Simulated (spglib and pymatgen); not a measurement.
Space group C2/c (No. 15); a = 10.811 Å, b = 5.817 Å, c = 4.856 Å, α = γ = 90.00°, β = 112.56°

```
atom  site  symmetry       x       y       z
----  ----  --------  ------  ------  ------
Li      4e         2  0.0000  0.1731  0.7500
Ag      4d        -1  0.2500  0.2500  0.5000
F       8f         1  0.3710  0.1304  0.3296
F       8f         1  0.1086  0.1027  0.1719
```

Question: Expand the sites to the full conventional cell.

Answer: 24 atoms, in fractional coordinates:

| atom | x | y | z |
|---|---|---|---|
| Li | 0.0000 | 0.1731 | 0.7500 |
| Li | 0.0000 | 0.8269 | 0.2500 |
| Li | 0.5000 | 0.3269 | 0.2500 |
| Li | 0.5000 | 0.6731 | 0.7500 |
| Ag | 0.2500 | 0.2500 | 0.5000 |
| Ag | 0.2500 | 0.7500 | 0.0000 |
| Ag | 0.7500 | 0.2500 | 0.0000 |
| Ag | 0.7500 | 0.7500 | 0.5000 |
| F | 0.1290 | 0.3696 | 0.6704 |
| F | 0.1290 | 0.6304 | 0.1704 |
| F | 0.3710 | 0.1304 | 0.3296 |
| F | 0.3710 | 0.8696 | 0.8296 |
| F | 0.6290 | 0.1304 | 0.1704 |
| F | 0.6290 | 0.8696 | 0.6704 |
| F | 0.8710 | 0.3696 | 0.8296 |
| F | 0.8710 | 0.6304 | 0.3296 |
| F | 0.1086 | 0.1027 | 0.1719 |
| F | 0.1086 | 0.8973 | 0.6719 |
| F | 0.3914 | 0.3973 | 0.8281 |
| F | 0.3914 | 0.6027 | 0.3281 |
| F | 0.6086 | 0.3973 | 0.6719 |
| F | 0.6086 | 0.6027 | 0.1719 |
| F | 0.8914 | 0.1027 | 0.3281 |
| F | 0.8914 | 0.8973 | 0.8281 |

The structure is the DFT-relaxed one (GGA, GGA+U or r2SCAN) of Materials Project entry mp-765559. (spglib and pymatgen; tolerance 0.01 Å.)
